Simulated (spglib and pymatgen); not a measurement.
Space group P2₁/c (No. 14); a = 7.6697 Å, b = 10.1701 Å, c = 11.9309 Å, α = 90.00°, β = 122.91°, γ = 90.00°

```json
[
 {"atom": "Hg", "site": "4e", "symmetry": "1", "x": "0.4760", "y": "0.4509", "z": "0.1582"},
 {"atom": "Hg", "site": "4e", "symmetry": "1", "x": "0.0036", "y": "0.1905", "z": "0.0035"},
 {"atom": "Te", "site": "4e", "symmetry": "1", "x": "0.0955", "y": "0.4304", "z": "0.1216"},
 {"atom": "Br", "site": "4e", "symmetry": "1", "x": "0.2611", "y": "0.0016", "z": "0.0139"},
 {"atom": "Br", "site": "4e", "symmetry": "1", "x": "0.3346", "y": "0.1551", "z": "0.3630"},
 {"atom": "Br", "site": "4e", "symmetry": "1", "x": "0.7566", "y": "0.2608", "z": "0.2278"}
]
```

**Question.** List the strongest reflections for Cu Kα radiation (λ = 1.54184 Å).

**Answer.** Simulated powder pattern, Cu Kα, λ = 1.54184 Å (kinematic, ideal powder, no thermal factors, no anomalous dispersion; the 30 strongest lines at most, above 1 %, up to 2θ = 90°):

```csv
2θ (°),I/Imax (%),hkl
14.53,19,(-1 1 1)
15.42,86,(-1 0 2)
19.58,14,(021)
21.88,18,(111)
22.28,46,(120)
23.36,27,(-2 0 2)+(-1 2 2)
25.57,19,(-2 1 1)
27.89,17,(102)
28.13,100,(013)
28.83,30,(-1 3 1)
29.30,58,(-2 2 2)
29.78,15,(130)
30.47,23,(-1 0 4)
31.75,15,(-1 1 4)
31.88,17,(032)
33.08,14,(122)
34.78,20,(-1 3 3)
35.44,32,(-3 0 2)
35.89,23,(-2 3 1)
35.90,17,(-2 2 4)
36.46,17,(041)
40.14,17,(024)
43.12,27,(231)
44.59,23,(-3 3 3)
44.62,19,(222)
46.42,14,(-3 3 4)
46.69,15,(-2 3 5)
47.77,16,(-4 0 4)+(-2 4 4)
48.29,16,(052)
50.95,22,(-3 2 6)
```

Structure: Materials Project mp-570125, relaxed with DFT. (spglib and pymatgen; tolerance 0.01 Å.)
